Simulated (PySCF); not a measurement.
Gas-phase reaction: 6 GeH2Cl2 → 4 GeH3Cl + 2 GeCl3 + Cl2

Method: PySCF energies (xtb for GFN2) plus ideal-gas RRHO corrections (1 bar). † marks an energy on the PBE0/def2-TZVP geometry and frequencies; other levels use their own. MP2 freezes the core. Open shells (unrestricted): GeCl3 (multiplicity 2); the rest are closed-shell singlets. GFN2 has no spin-polarisation term. B3LYP is the form with VWN-RPA correlation. Ge: all electrons, no relativistic terms. GeCl3: computed as isolated molecules; such fragments, hydroxides, amides, oligomers or adducts are transient or little studied in the gas. MP2 isn't extrapolated to the basis-set limit.

```
level              ΔH°(298 K), kJ
-----------------  --------------
B3LYP/def2-TZVP†              493
BLYP/def2-TZVP†               450
GFN2-xTB                      421
M06-2X/def2-TZVP†               ?
MP2/def2-SVP†                   ?
MP2/def2-TZVPP†                 ?
PBE0/def2-QZVP†               520
PBE0/def2-SVP†                546
PBE0/def2-TZVP                  ?
r2SCAN/def2-TZVP†             523
LDA/def2-TZVP†                530
```

### Question
What belongs in the gaps?

### Answer

- M06-2X/def2-TZVP†, ΔH°(298 K), kJ: 549
- MP2/def2-SVP†, ΔH°(298 K), kJ: 591
- MP2/def2-TZVPP†, ΔH°(298 K), kJ: 589
- PBE0/def2-TZVP, ΔH°(298 K), kJ: 524
